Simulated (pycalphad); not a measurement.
All values are pycalphad results on the COST 507 light-alloy database (1999) (1 atm), not direct measurements. The database dates from 1999; later assessments differ in places, in temperatures and in the compounds included. Amounts are mole fractions of atoms.

### Question
Give the equilibrium state of Al-21.64Ce (wt.%) at 950 K.

### Answer
```
T = 950.00 K, P = 101325 Pa, N = 1 mol of atoms
G = -48857 J/mol, H = 18846 J/mol, S = 71.27 J/(mol K)  (SER reference)
chemical potentials (J/mol): Al -39570, Ce -223473
phase             fraction      x(Al)      x(Ce)
LIQUID              0.9168     0.9644     0.0356
AL11_CEND3L         0.0832     0.7857     0.2143
```

### Question
Give the equilibrium state of Al-21.64Ce (wt.%) at 800 K.

### Answer
```
T = 800.00 K, P = 101325 Pa, N = 1 mol of atoms
G = -39619 J/mol, H = 4424 J/mol, S = 55.05 J/(mol K)  (SER reference)
chemical potentials (J/mol): Al -30173, Ce -217227
phase             fraction      x(Al)      x(Ce)
FCC_A1              0.7643     1.0000      1e-14
AL11_CEND3L         0.2357     0.7857     0.2143
```

Database names, with the compositions (at.%) that they take in these runs: AL11_CEND3L: Al 79 Ce 21. FCC_A1 is fcc.
